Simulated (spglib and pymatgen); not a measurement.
# Cs2TlInCl6 in Fm-3m

```cif
data_Cl24Cs8In4Tl4
_chemical_formula_sum 'Cs8 Tl4 In4 Cl24'
_space_group_name_H-M_alt 'Fm-3m'
_space_group_IT_number 225
_space_group_name_Hall '-F 4 2 3'
_cell_length_a 11.25632
_cell_length_b 11.25632
_cell_length_c 11.25632
_cell_angle_alpha 90.000
_cell_angle_beta 90.000
_cell_angle_gamma 90.000
loop_
_atom_site_label
_atom_site_type_symbol
_atom_site_symmetry_multiplicity
_atom_site_Wyckoff_symbol
_atom_site_fract_x
_atom_site_fract_y
_atom_site_fract_z
_atom_site_occupancy
Cs1 Cs 8 c 0.25000 0.25000 0.25000 1
Tl1 Tl 4 b 0.50000 0.50000 0.50000 1
In1 In 4 a 0.00000 0.00000 0.00000 1
Cl1 Cl 24 e 0.00000 0.00000 0.22698 1
```

**Question.** What layers does a cut along (211) meet, and what is the surface unit cell?

**Answer.** Surface mesh 7.959 Å × 19.497 Å, angle 90.0°, area 155.18 Å². The stacking repeats (up to a lateral shift) every 2.298 Å. Layers (atoms within 0.1 Å grouped), per mesh:

```csv
layer,height (Å),atoms,formal charge,gap to next (Å)
1,0.00,Cl2,-2,0.21
2,0.21,Cl2,-2,0.83
3,1.04,Cl,-1,0.21
4,1.25,Cs2 Tl In,+6,0.21
5,1.47,Cl,-1,0.83
```

With formal charges Cs +1, Tl +1, In +3, Cl -1: the layers are charged, but a repeat unit that starts at layer 2 has no dipole, Tasker type II (non-polar for that cut).

The structure is the DFT-relaxed one (GGA, GGA+U or r2SCAN) of Materials Project entry mp-1112490. Worked out with spglib and pymatgen to 0.01 Å.
